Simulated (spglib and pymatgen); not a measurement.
Space group Fd-3m, origin choice 1 (No. 227); a = b = c = 10.5346 Å, α = β = γ = 90.00°

| atom | site | symmetry | x | y | z |
|---|---|---|---|---|---|
| Sm | 16d | .-3m | 0.6250 | 0.6250 | 0.6250 |
| Sn | 16c | .-3m | 0.1250 | 0.1250 | 0.1250 |
| O | 8b | -43m | 0.5000 | 0.5000 | 0.5000 |
| O | 48f | 2.mm | 0.0000 | 0.0000 | 0.2097 |

Question: Which lines does a powder of this crystal give with Fe Kα radiation (λ = 1.93735 Å)?

Answer: Simulated powder pattern, Fe Kα, λ = 1.93735 Å (kinematic, ideal powder, no thermal factors, no anomalous dispersion; the 30 strongest lines at most, above 1 %, up to 2θ = 90°):

| 2θ (°) | d (Å) | I/Imax (%) | hkl |
|---|---|---|---|
| 37.15 | 3.041 | 100 | (222) |
| 43.16 | 2.634 | 33 | (400) |
| 47.26 | 2.417 | 2.6 | (331) |
| 62.69 | 1.862 | 45 | (440) |
| 75.17 | 1.588 | 42 | (622) |
| 79.15 | 1.521 | 9.8 | (444) |

The structure is the DFT-relaxed one (GGA, GGA+U or r2SCAN) of Materials Project entry mp-2883. By spglib and pymatgen, symprec 0.01 Å.
